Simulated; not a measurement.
**Worked example: self-consistent single point of a sheet of Br (2 atoms in the cell) in the unnamed code**

Computed with PBE (plane waves, PAW; the unnamed code).

Input:

Input for the unnamed code:
```yaml
crystal:
  lattice:
    - [3.58562700, 0.00000000, 0.00000000]
    - [-1.79281300, 3.10524400, 0.00000000]
    - [0.00000000, 0.00000000, 15.21425900]
  atoms:
    - { symbol: Br, position: [0.66766900, 0.32767800, 0.53879600] }
    - { symbol: Br, position: [0.33233100, 0.67232200, 0.46120400] }
basis:
  ecutwfc: 420.0
kpoints:
  mp_grid: { grid: [9, 9, 1] }
hamiltonian:
  xc: pbe
  pseudopotentials: { kind: paw }
scf:
  occupations: { method: methfessel_paxton, width: 0.1 }
output:
  forces: true
  eigenvalues: true
  stress: true
```

Output (repeated stretches shortened):

```
WARN dft: RAYON_NUM_THREADS=1 ignored (pool sized by the plan → 1); use --threads N
Pseudopotentials: kind: paw
Pseudopotential: Br, paw, valence charge 7
Crystal: 2 atoms, lattice volume = 169.399 Å³
Basis set: ecut = 420 eV, 3213 PW (Γ), exchange–correlation on 48×48×216 points (8 copies of the dense FFT grid, shifted against one another)
Bands: 11, of which v1, the nominal top of the filled ones, is band 7 counted from 1 (6 counted from 0)
Symmetry: 2 space group operations
Space group: P-1 (ITA 2), of the structure as read, at distance tolerance 5.5e-5 Å
k-points: 41 of 81
Initial density: superposition of atomic densities (neutral atoms: chi_scale 0, normalization atom), corrected by the library's trained network
Initial wavefunctions: pseudopotential atomic-orbital guess
Eigensolver: davidson
Functional: x = pbe(κ = 0.804, μ = 0.2195149727645171), c = pbe(β = 0.06672455060314922)
SCF iter   1: F=—  HF=-5561.925785 eV  |F-HF|=—  |Δ(HF+E_count)|=         —  Δρ=4.59e-3  dr2=3.85e-2  ethr=1.77e-3  ⟨swp⟩=8.2  Hψ=3843  notcnv=0
all-band conjugate gradients solve this SCF's bands
preconditioner: auto → LDOS
SCF iter   2: F=—  HF=-5561.920728 eV  |F-HF|=—  |Δ(HF+E_count)|=   5.06e-3  S|Δr|=    0.00e0  Δρ=2.01e-3  dr2=5.55e-3  ethr=2.75e-4  ⟨swp⟩=3.9  Hψ=1262  notcnv=0
SCF iter   3: F=—  HF=-5561.920275 eV  |F-HF|=—  |Δ(HF+E_count)|=   4.53e-4  S|Δr|=    0.00e0  Δρ=5.69e-4  dr2=5.65e-4  ethr=3.97e-5  ⟨swp⟩=2.4  Hψ=818  notcnv=0
SCF iter   4: F=—  HF=-5561.920414 eV  |F-HF|=—  |Δ(HF+E_count)|=   1.38e-4  S|Δr|=    0.00e0  Δρ=1.66e-4  dr2=1.19e-4  ethr=4.04e-6  ⟨swp⟩=2.0  Hψ=822  notcnv=0
SCF iter   5: F=—  HF=-5561.920392 eV  |F-HF|=—  |Δ(HF+E_count)|=   2.14e-5  S|Δr|=    0.00e0  Δρ=3.76e-5  dr2=2.33e-6  ethr=8.48e-7  ⟨swp⟩=2.0  Hψ=669  notcnv=0
SCF iter   6: F=—  HF=-5561.920399 eV  |F-HF|=—  |Δ(HF+E_count)|=   6.60e-6  S|Δr|=    0.00e0  Δρ=9.20e-6  dr2=1.90e-7  ethr=1.66e-8  ⟨swp⟩=2.1  Hψ=747  notcnv=0
SCF iter   7: F=-5561.920400 eV  HF=-5561.920399 eV  |F-HF|=4.30e-8  |Δ(HF+E_count)|=   5.80e-7  S|Δr|=    0.00e0  Δρ=2.60e-6  dr2=1.43e-8  ethr=7.14e-10  ⟨swp⟩=11.0  Hψ=3038  notcnv=0
SCF 1 converged in 7 iterations: F = -5561.920400 eV  dr2 = 1.43e-8
SCF converged after 7 iterations
Stability not checked (fill_not_monotonic)
Free energy (F): -5561.920400 eV
Harris-Foulkes:  -5561.920399 eV  (|F-HF|=4.30e-8)
Internal energy: -5561.921646 eV  (E = F + TS)
E sigma→0 (E₀):  -5561.920711 eV
Entropy (-TS):   0.001246 eV (0.623 meV/atom)
Fermi energy:    -1.378248 eV
--- Per-component energies (eV) ---
  E_band       = -127.191578
  E_kinetic    = 276.038056
  E_local      = -3021.388612  (includes V_loc(G=0)·N_el)
  E_nonlocal   = 143.904908
  E_hartree    = 1353.489892
  E_xc         = -529.764416
  E_vxc        = -208.420315  (∫ρ·V_xc dr)
  E_paw        = -4494.610927  (= ΣΔE_a)
  E_vpaw       = -24.303645  (= ΣTr[D̂ρ^β])
  E_aug_tail   = -0.000000  (compensation charges beyond the density's cutoff)
  E_ewald      = 710.409454
  E_smearing   = 0.001246  (= −TS)
  E_closure    = -0.000000  (closes the sum)
  Σ components = -5561.920400   (vs F -5561.920400, Δ=0.00e0)
--- Forces (eV/Å), atoms counted from 1 ---
  atom   1  Br     0.06049020    -0.20852235     5.01990984
  atom   2  Br    -0.06049020     0.20852235    -5.01990984
  max |Σ_I F_I| component: 0.00e0 eV/Å
--- Stress (GPa, compression-positive) ---
       11.956878       0.186949       0.067533
        0.186949      12.150496      -0.232830
        0.067533      -0.232830       5.604692
  P = ⅓ Tr σ = 9.9040 GPa (99.040 kbar)
  The stress holds the Pulay correction. Without it, at fixed plane waves, as pw.x and ABINIT print it: P = 9.8984 GPa
--- Band table (eV; the first three rows and the last of 41) ---
  k-point 0: bands = ["-20.9604", "-14.8999", "-6.8885", "-6.4595", "-5.2883", "-4.7266", "-2.5920", "-2.2364", "2.5813", "2.7685", "3.8965"]
  k-point 1: bands = ["-20.8201", "-15.0513", "-7.6038", "-6.7282", "-5.3747", "-3.9268", "-2.3924", "-2.2017", "2.7911", "2.9444", "4.1159"]
  k-point 2: bands = ["-20.4098", "-15.5398", "-8.4575", "-7.2267", "-5.7135", "-3.4397", "-1.7229", "-1.6880", "3.2726", "3.4248", "4.4985"]
  k-point 40: bands = ["-19.3908", "-16.7504", "-8.8942", "-8.0759", "-6.5940", "-2.7760", "-1.4356", "-1.0263", "4.0957", "4.8729", "5.5286"]
```

The run converged in 7 iterations.

The starting cell was generated: these elements placed on a structure prototype, without a prior relaxation; it need not be a known phase or ordering of this composition. Its atoms were displaced at random. Forces in this geometry exceed 1 eV/Å.
